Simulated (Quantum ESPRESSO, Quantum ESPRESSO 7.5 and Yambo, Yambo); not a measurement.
## SbTeCl (1T monolayer (Janus)): G0W0 with Yambo, start to end

Aim: the G0W0 gap of SbTeCl (1T monolayer (Janus)) on PBE with spin-orbit coupling, step by step.

Program: Quantum ESPRESSO 7.5 and Yambo 5.3.0. Level of theory: PBE and many-body steps on it, plane waves. Results are calculated unless marked as measured.

Most raw output is cut from this account.

**1. Starting point**

The cell holds 3 atoms: 1 Sb, 1 Te and 1 Cl. Cell: a = 4.199 Å, b = 4.199 Å, c = 15.000 Å, α = 90.0°, β = 90.0°, γ = 120.0°. Vacuum lies along c.

The structure was relaxed with PBE. The runs that relaxed it are not among those shown.

**2. Ground state**

This step: Quantum ESPRESSO 7.5; DFT, PBE with spin-orbit coupling, plane waves, norm-conserving pseudopotentials.

The ground-state density comes first.

pw.in

```
&control
  calculation = 'scf'
  prefix = 'x'
  outdir = 'o'
  pseudo_dir = 'pseudo'
/
&system
  ibrav = 0
  nat = 3
  ntyp = 3
  ecutwfc = 72.0
  nbnd = 48
  force_symmorphic = .true.
  noncolin = .true.
  lspinorb = .true.
/
&electrons
  conv_thr = 1e-10
  electron_maxstep = 80
  mixing_beta = 0.5
/
ATOMIC_SPECIES
  Sb 121.76 Sb.upf
  Te 127.6 Te.upf
  Cl 35.45 Cl.upf
CELL_PARAMETERS angstrom
  4.1993579359 0.0000000000 0.0000000000
  -2.0996789680 3.6367506521 0.0000000000
  0.0000000000 0.0000000000 15.0000000000
ATOMIC_POSITIONS crystal
  Sb 0.0000000000 0.0000000000 0.4966524911
  Te 0.3333333333 0.6666666667 0.6127722571
  Cl 0.6666666667 0.3333333333 0.3905752518
K_POINTS automatic
  9 9 1 0 0 0
```

Started as:

```
$ OMP_NUM_THREADS=1 mpirun -n 4 pw.x -nk 4 -in pw.in > pw.out
```

The job ended after 98 s (4 MPI ranks of Arm Neoverse V2, shared host; peak memory 1.7 GiB).

Numbers from this step:

```yaml
total_energy: -5773.7695 eV
gap: 1.304 eV
k_of_the_valence_top: 0.1111, 0.1111, 0
k_of_the_conduction_bottom: 0, 0, 0
least_direct_gap: 1.532 eV
```

The gap is indirect, with the least direct gap 0.23 eV higher.

**3. Bands along the symmetry lines**

Levels along a band path, at the cheap level, show where the edges lie and whether the meshes to come will hold them.

pw.in

```
&control
  calculation = 'bands'
  prefix = 'x'
  outdir = 'o'
  pseudo_dir = 'pseudo'
/
&system
  ibrav = 0
  nat = 3
  ntyp = 3
  ecutwfc = 72.0
  nbnd = 50
  force_symmorphic = .true.
  noncolin = .true.
  lspinorb = .true.
/
&electrons
  conv_thr = 1e-9
  electron_maxstep = 80
  diago_full_acc = .true.
  diago_thr_init = 5e-6
/
ATOMIC_SPECIES
  Sb 121.76 Sb.upf
  Te 127.6 Te.upf
  Cl 35.45 Cl.upf
CELL_PARAMETERS angstrom
  4.1993579359 0.0000000000 0.0000000000
  -2.0996789680 3.6367506521 0.0000000000
  0.0000000000 0.0000000000 15.0000000000
ATOMIC_POSITIONS crystal
  Sb 0.0000000000 0.0000000000 0.4966524911
  Te 0.3333333333 0.6666666667 0.6127722571
  Cl 0.6666666667 0.3333333333 0.3905752518
K_POINTS crystal
  25
  0.00000000 0.00000000 0.00000000 1
  0.06250000 0.00000000 0.00000000 1
  0.12500000 0.00000000 0.00000000 1
  0.18750000 0.00000000 0.00000000 1
  0.25000000 0.00000000 0.00000000 1
  0.31250000 0.00000000 0.00000000 1
  0.37500000 0.00000000 0.00000000 1
  0.43750000 0.00000000 0.00000000 1
  0.50000000 0.00000000 0.00000000 1
  0.47916667 0.04166667 0.00000000 1
  0.45833333 0.08333333 0.00000000 1
  0.43750000 0.12500000 0.00000000 1
  0.41666666 0.16666666 0.00000000 1
  0.39583333 0.20833333 0.00000000 1
  0.37500000 0.25000000 0.00000000 1
  0.35416666 0.29166666 0.00000000 1
  0.33333333 0.33333333 0.00000000 1
  0.29166666 0.29166666 0.00000000 1
  0.25000000 0.25000000 0.00000000 1
  0.20833333 0.20833333 0.00000000 1
  0.16666666 0.16666666 0.00000000 1
  0.12500000 0.12500000 0.00000000 1
  0.08333333 0.08333333 0.00000000 1
  0.04166667 0.04166667 0.00000000 1
  0.00000000 0.00000000 0.00000000 1
```

Wall time 63 s (4 MPI ranks); peak memory 1.1 GiB; 4.2 min of CPU time.

Numbers from this step:

| Quantity | Value |
| --- | --- |
| gap | 1.308 eV |
| k of the valence top | 0.125, 0.125, 0 |
| k of the conduction bottom | 0, 0, 0 |
| least direct gap | 1.532 eV |

The gap is 1.308 eV, +0.004 eV from the run before at this level.

The electronic bands at the labelled points (eV, zero at the top of the highest filled band):

```tsv
point	band 35	band 36	band 37	band 38	band 39	band 40	band 41	band 42
Γ	-0.29	-0.29	-0.22	-0.22	1.31	1.31	2.20	2.20
halfway	-0.98	-0.84	-0.28	-0.17	1.86	2.01	2.99	3.05
M	-1.14	-1.14	-0.86	-0.86	2.28	2.28	3.37	3.37
halfway	-1.40	-1.22	-0.63	-0.44	2.71	2.91	3.16	3.26
K	-1.33	-1.23	-0.48	-0.32	2.61	2.82	3.51	3.72
halfway	-1.27	-1.17	-0.24	-0.06	2.38	2.50	2.83	2.85
Γ	-0.29	-0.29	-0.22	-0.22	1.31	1.31	2.20	2.20
```

**4. Empty states on the mesh, 6×6×1 mesh, 144 bands**

The sums over transitions need many empty states on a uniform mesh; this step solves for them.

pw.in

```
&control
  calculation = 'nscf'
  prefix = 'x'
  outdir = 'o'
  pseudo_dir = 'pseudo'
/
&system
  ibrav = 0
  nat = 3
  ntyp = 3
  ecutwfc = 72.0
  nbnd = 144
  force_symmorphic = .true.
  noncolin = .true.
  lspinorb = .true.
/
&electrons
  conv_thr = 1e-9
  electron_maxstep = 80
  diago_full_acc = .true.
  diago_thr_init = 5e-6
/
ATOMIC_SPECIES
  Sb 121.76 Sb.upf
  Te 127.6 Te.upf
  Cl 35.45 Cl.upf
CELL_PARAMETERS angstrom
  4.1993579359 0.0000000000 0.0000000000
  -2.0996789680 3.6367506521 0.0000000000
  0.0000000000 0.0000000000 15.0000000000
ATOMIC_POSITIONS crystal
  Sb 0.0000000000 0.0000000000 0.4966524911
  Te 0.3333333333 0.6666666667 0.6127722571
  Cl 0.6666666667 0.3333333333 0.3905752518
K_POINTS automatic
  6 6 1 0 0 0
```

Run time: 2 min. Hardware: 4 MPI ranks; peak memory 2 GiB.

Numbers from this step:

```yaml
gap: 1.338 eV
k_of_the_valence_top: 0, 0.1667, 0
k_of_the_conduction_bottom: 0, 0, 0
least_direct_gap: 1.532 eV
k_points_computed: 7
lowest_point_of_the_top_converged_band_above_the_valence_top: 22.08 eV
```

On this mesh the gap is 1.338 eV. The earlier step found 1.304 eV, so this mesh misses an edge.

**5. Conversion and set-up**

This step: Yambo 5.3.0; conversion and set-up on PBE with spin-orbit coupling, plane waves, norm-conserving pseudopotentials.

The states are converted to the many-body program's format and the q mesh is built.

Started as:

```
$ (cd o/x.save; p2y > p2y.log; mv SAVE ../..); yambo > setup.log
```

**6. Screening and self-energy, 6×6×1 mesh, 144 bands, screening to 74.8 eV**

Now the one-shot GW correction: screening in the RPA, then the self-energy of the levels asked for.

This step: G0W0 on PBE with spin-orbit coupling, plane waves, norm-conserving pseudopotentials.

gw3.in

```
HF_and_locXC
gw0
dyson
ppa
em1d
rim_cut
rim_w
RandQpts= 3000000
RandGvec= 100 RL
CUTGeo= "slab z"
RandGvecW= 9 RL
EXXRLvcs= 72 Ry
VXCRLvcs= 288 Ry
Chimod= "HARTREE"
% BndsRnXp
 1 | 144 |
%
NGsBlkXp= 5.5 Ry
% LongDrXp
 1 | 1 | 0 |
%
% GbndRnge
 1 | 144 |
%
DysSolver= "n"
ExtendOut
PPAPntXp= 27.21138 eV
% QPkrange
 2 | 2 | 35 | 42 |
 1 | 1 | 35 | 42 |
%
```

Started as:

```
$ OMP_NUM_THREADS=1 mpirun -n 4 yambo -F gw3.in -J gw3 -C gw3 > gw3.log
```

Numbers from this step:

| Property | Result |
| --- | --- |
| G0W0 gap on the points computed | 2.368 eV |
| starting gap on the mesh | 1.338 eV |
| k of the valence top | 0, 0.1667, 0 |
| k of the conduction bottom | 0, 0, 0 |
| least direct G0W0 gap on the computed points | 2.642 eV |
| Z at the valence top | 0.7460 |
| Z at the conduction bottom | 0.7579 |

The gap on the mesh goes from 1.34 eV to 2.37 eV, a correction of +1.03 eV. The start differs from the 1.30 eV found before because the two sample other k points.

Limits: finite bands, cutoff and mesh; exchange with frozen shells missing. v1 is the top filled band, c1 the lowest empty one. Levels before and after the correction, in eV, zero at the valence-band top of each column:

```tsv
	conduction bottom	valence top
Kohn-Sham	1.34	0.00
G0W0	2.37	0.00
```

```tsv
	level	energy (eV)
Kohn-Sham	Γ v3	-0.255
Kohn-Sham	Γ v2-v1	-0.194
Kohn-Sham	Γ c1-c2	1.338
Kohn-Sham	Γ c3	2.232
Kohn-Sham	(0 0.167 0) v3	-0.629
Kohn-Sham	(0 0.167 0) v2	-0.124
Kohn-Sham	(0 0.167 0) v1	0.000
Kohn-Sham	(0 0.167 0) c1	1.801
Kohn-Sham	(0 0.167 0) c2	1.928
Kohn-Sham	(0 0.167 0) c3	2.731
G0W0	Γ v3	-0.373
G0W0	Γ v2-v1	-0.274
G0W0	Γ c1-c2	2.368
G0W0	Γ c3	3.313
G0W0	(0 0.167 0) v3	-0.694
G0W0	(0 0.167 0) v2	-0.138
G0W0	(0 0.167 0) v1	0.000
G0W0	(0 0.167 0) c1	2.829
G0W0	(0 0.167 0) c2	2.978
G0W0	(0 0.167 0) c3	3.817
```

**7. Where the time went**

Times are wall times on the hardware named with each run, good to a factor of about two.

```tsv
step	time	memory (GiB)
ground state	98 s	1.7
bands along the symmetry lines	63 s	1.1
empty states on the mesh	2 min	2.0
```

**8. Results**

```json
{
 "PBE gap": "1.30 eV, indirect",
 "G0W0 gap on the mesh": "2.37 eV",
 "G0W0 gap over the zone (rigid shift)": "2.33 eV",
 "GW settings": "6×6×1 mesh, 144 bands, screening to 74.8 eV, Godby-Needs plasmon pole",
 "known limits": "not at the basis limit; exchange with frozen shells missing"
}
```

In words: G0W0 moves the gap on the mesh from 1.34 eV to 2.37 eV (+1.03 eV), with Z of 0.75 and 0.76 at the edges. The mesh misses the band edges by 0.03 eV in all; a rigid shift gives 2.33 eV for the zone. Only 2 of the mesh's irreducible points were corrected, so a valley elsewhere could overtake. The dearest step here is «screening and self-energy». Bands and cutoff are finite, so the gap is not at the basis limit. The miss can reach some tenths of an eV and take either sign; the mesh is an error of its own. In the G0W0 run levels were corrected at 2 k points alone, so a gap called «on the mesh» is the least over those, and an edge elsewhere would be missed. The norm-conserving file of at least one element keeps a d shell over frozen s and p shells of the same row. Exchange with those shells is missing from the self-energy, an error of 0.3 to 0.9 eV in cases checked, whose sign depends on which edge lies on those atoms.

[Paths, hosts, dates, memory and timing lines, banners, echoed tables and standing remarks are left out of the program output.]

[Logs are printed without paths, hosts, clocks, repeated set-up lines and the standing remarks that a program may print on its own settings, such as how far it seeks lower states.]

[Runs of the session that timed out or met a known fault of the program may be left out.]

[Hosts, paths, dates, database ids (printed as entryN), source tags and the programs' standing remarks are cut or masked in the printed files.]
